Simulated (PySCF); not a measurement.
Gas-phase reaction: 2 SiH4 + 4 SiCl2 + HCl ⇌ 3 H3SiSiCl3

Method: PySCF energies (xtb for GFN2) plus ideal-gas RRHO corrections (1 bar). † marks an energy on the PBE0/def2-TZVP geometry and frequencies; other levels use their own. 6-31G* has spherical d functions here. All species are closed-shell singlets. B3LYP is the form with VWN-RPA correlation. H3SiSiCl3: computed as isolated molecules; such fragments, hydroxides, amides, oligomers or adducts are transient or little studied in the gas. The harmonic model lacks anharmonicity and excited electronic states, which grow with temperature; levels with a mode under 35 cm⁻¹ are left out. Internal rotation in H3SiSiCl3 is treated as a harmonic vibration of one conformer, which makes the entropy rough.

ΔH° and ΔS° at 298 K: B3LYP/6-31G* -558 kJ, -602 J/K; BLYP/def2-TZVP† -473 kJ, -594 J/K; GFN2-xTB -496 kJ, -544 J/K; PBE/def2-SVP -617 kJ, -593 J/K.

Question: With the heat capacities included, give log10 K (1 bar) at 500, 1000, 1600, 2000, 2500 K from B3LYP/6-31G*, BLYP/def2-TZVP†, GFN2-xTB, PBE/def2-SVP.

Answer: 
```tsv
T (K)	B3LYP/6-31G*	BLYP/def2-TZVP†	GFN2-xTB	PBE/def2-SVP
500	27.1	18.6	23.6	33.7
1000	-1.1	-5.1	-1.2	2.5
1600	-11.0	-13.3	-9.8	-8.5
2000	-14.0	-15.8	-12.5	-12.0
2500	-16.4	-17.7	-14.5	-14.6
```
